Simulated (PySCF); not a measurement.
Gas-phase reaction: 4 CH₃SiH₃ + C₆H₆ + Si = 5 (CH₃)₂Si

Method: PySCF energies plus ideal-gas RRHO corrections (1 bar). † marks an energy on the PBE0/def2-TZVP geometry and frequencies; other levels use their own. MP2 and CCSD(T) freeze the core. Open shells (unrestricted): Si (multiplicity 3); the rest are closed-shell singlets. Spin-orbit splitting is ignored; it lowers the true energy and changes the entropy of Si. B3LYP is the form with VWN-RPA correlation. (CH₃)₂Si: computed as isolated molecules; such fragments, hydroxides, amides, oligomers or adducts are transient or little studied in the gas. MP2 isn't extrapolated to the basis-set limit. CCSD(T) isn't extrapolated to the basis-set limit.

```json
[
 {"level": "B3LYP/def2-TZVP†", "ΔH°(298 K), kJ": "___"},
 {"level": "BLYP/def2-TZVP†", "ΔH°(298 K), kJ": "313"},
 {"level": "CCSD(T)/def2-SVP†", "ΔH°(298 K), kJ": "___"},
 {"level": "M06-2X/def2-TZVP†", "ΔH°(298 K), kJ": "___"},
 {"level": "MP2/def2-TZVPP†", "ΔH°(298 K), kJ": "367"},
 {"level": "PBE/def2-SVP", "ΔH°(298 K), kJ": "328"},
 {"level": "ωB97M-V/def2-TZVP†", "ΔH°(298 K), kJ": "269"}
]
```

### Question
Fill in the missing entries.

### Answer

- B3LYP/def2-TZVP†, ΔH°(298 K), kJ: 332
- CCSD(T)/def2-SVP†, ΔH°(298 K), kJ: 377
- M06-2X/def2-TZVP†, ΔH°(298 K), kJ: 258
